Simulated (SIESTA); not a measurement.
SIESTA 5.4.2, DFT, PBE, numerical atomic orbitals DZP, PseudoDojo PBE standard norm-conserving (rewritten from UPF to PSML): WSe2, long cell, atoms displaced (from the phase in space group 164, mp-1023933) (Se8W4), 12 atoms, spin-polarised from a ferromagnetic start (2 μB on W), ending non-magnetic. Basis and mesh were picked for this test and aren't claimed converged.

| Property | Result |
|---|---|
| cell | 3.32, 3.32, 48.14 Å; 90, 90, 120° |
| distance to the nearest atom | 2.46 to 2.55 Å |
| task | scf |
| k mesh | 8×8×1 |
| PAO.BasisSize | DZP |
| PAO.EnergyShift | 0.01 Ry |
| MeshCutoff | 300 Ry |
| ElectronicTemperature | 300 K |
| MaxSCFIterations | 200 |
| SCF.DM.Tolerance | 0.0001 |
| Spin | polarized |
| Diag.ParallelOverK | true |
| SolutionMethod | diagon (default) |
| Diag.Algorithm | Divide-and-Conquer (default) |
| SCF.H.Tolerance | 0.001 eV (default) |
| SCF.Mixer.Variant | stable (default) |
| k-points (for each spin) | 37 |
| basis orbitals | 220 |
| electrons | 184 |
| real-space mesh | 30×30×512 |

Settings of this run: SCF.Mixer.Method = Pulay, SCF.Mixer.Weight = 0.01, SCF.Mixer.History = 6, SCF.Mix = Hamiltonian, SCF.Mix.First = true, SCF.Mixer.Restart = 0; 2 ranks.

```tsv
iteration	FreeEng (eV)	dDmax	dHmax (eV)
1	-34607.608717	0.798277	20.936935
2	-34610.347743	0.009562	19.904877
3	-34636.100302	0.190102	3.285637
4	-34633.484063	0.045255	7.645444
5	-34636.528739	0.070765	2.054703
6	-34636.579028	0.024689	3.232592
7	-34636.986411	0.037603	0.917108
8	-34636.977034	0.032086	2.195106
9	-34637.063777	0.011370	1.157041
10	-34637.065976	0.000291	1.110996
11	-34637.093991	0.004918	0.337584
12	-34637.095743	0.000741	0.227427
13	-34637.108197	0.005510	0.193832
14	-34637.108986	0.000417	0.190619
…	…	…	…
31	-34637.125782	0.000157	0.018349
32	-34637.125896	0.000418	0.016909
33	-34637.125911	0.000104	0.013746
34	-34637.125920	0.000035	0.013663
35	-34637.126023	0.000513	0.009959
36	-34637.126031	0.000083	0.009402
37	-34637.126045	0.000165	0.007563
38	-34637.126047	0.000043	0.007362
…	…	…	…
54	-34637.126052	0.000033	0.001733
55	-34637.126052	0.000004	0.001653
56	-34637.126052	0.000011	0.001387
57	-34637.126052	0.000009	0.001294
58	-34637.126052	0.000005	0.001239
59	-34637.126053	0.000012	0.001137
60	-34637.126053	0.000004	0.001149
61	-34637.126054	0.000022	0.000912
```

It converged after 61 SCF iterations.

### Question
Which change of one setting makes this cycle converge in far fewer steps?

### Answer
One answer among several that fit: SCF.Mixer.Weight = 0.25 (19 SCF iterations) or SCF.Mixer.Weight = 0.15 (19 SCF iterations) or SCF.Mixer.Weight = 0.35 (22 SCF iterations), all else kept. The other changes of this size gave: SCF.Mixer.Weight = 0.05 (27); SCF.Mixer.Weight = 0.8 (35); SCF.Mixer.Weight = 0.02 (67). The first change moves the result by: energy under 0.001 meV/atom, forces (largest component) 0.37 meV/Å, pressure under 0.001 GPa, site moments 0.0013 μB. Counts are of single runs.
